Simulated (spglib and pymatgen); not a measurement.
## V$_{7}$O$_{13}$: a form to analyse

```cif
data_O26V14
_chemical_formula_sum 'V14 O26'
_space_group_name_H-M_alt 'P-1'
_space_group_IT_number 2
_space_group_name_Hall '-P 1'
_cell_length_a 5.44423
_cell_length_b 7.00785
_cell_length_c 11.14171
_cell_angle_alpha 84.076
_cell_angle_beta 89.015
_cell_angle_gamma 70.842
loop_
_space_group_symop_operation_xyz
  'x, y, z'
  '-x, -y, -z'
loop_
_atom_site_label
_atom_site_type_symbol
_atom_site_symmetry_multiplicity
_atom_site_Wyckoff_symbol
_atom_site_fract_x
_atom_site_fract_y
_atom_site_fract_z
_atom_site_occupancy
V1 V 1 g 0.00000 0.50000 0.50000 1
V2 V 1 b 0.00000 0.00000 0.50000 1
V3 V 2 i 0.39010 0.26420 0.35160 1
V4 V 2 i 0.61260 0.23590 0.64280 1
V5 V 2 i 0.77750 0.02480 0.21050 1
V6 V 2 i 0.21330 0.48350 0.79310 1
V7 V 2 i 0.20330 0.78640 0.05730 1
V8 V 2 i 0.20530 0.28630 0.05400 1
O1 O 2 i 0.63180 0.16990 0.48560 1
O2 O 2 i 0.10760 0.23110 0.45040 1
O3 O 2 i 0.27830 0.53270 0.39950 1
O4 O 2 i 0.24700 0.40220 0.63830 1
O5 O 2 i 0.02680 0.92700 0.33090 1
O6 O 2 i 0.50420 0.00770 0.70350 1
O7 O 2 i 0.67740 0.29530 0.25090 1
O8 O 2 i 0.80230 0.44940 0.02710 1
O9 O 2 i 0.54420 0.16400 0.05700 1
O10 O 2 i 0.05070 0.07100 0.09290 1
O11 O 2 i 0.13000 0.23410 0.87630 1
O12 O 2 i 0.41920 0.69080 0.18040 1
O13 O 2 i 0.15050 0.36390 0.20930 1
```

Problem. List the strongest reflections for Fe Kα radiation (λ = 1.93735 Å).

Solution. Simulated powder pattern, Fe Kα, λ = 1.93735 Å (kinematic, ideal powder, no thermal factors, no anomalous dispersion; the 30 strongest lines at most, above 1 %, up to 2θ = 90°):

```
2θ (°)  I/Imax (%)       hkl
------  ----------  --------
30.06           44     (102)
34.04           72     (120)
34.63           12     (121)
36.50           74  (1 2 -1)
38.01          100     (103)
43.85           21     (023)
45.32           33  (-2 0 1)
46.44           41  (-1 0 4)
47.19           37  (-1 2 1)
48.73           11  (-2 0 2)
48.90           17  (0 -2 3)
51.33           23     (024)
53.05           15     (015)
53.13           13  (2 -1 0)
53.20           14  (2 1 -3)
54.47           13     (032)
69.98           23     (301)
70.42           26     (126)
70.67           28  (3 2 -2)
71.20           23     (205)
71.92           22  (2 -2 2)
72.10           15     (040)
72.26           29     (143)
73.72           31  (2 4 -1)
74.64           12  (2 2 -5)
75.46           17     (007)
85.41           27  (-2 2 5)
86.44           11  (1 -2 6)
86.57           11     (325)
89.23           19  (1 2 -7)
```

Structure: Materials Project mp-27151, relaxed with DFT. (spglib and pymatgen; tolerance 0.01 Å.)
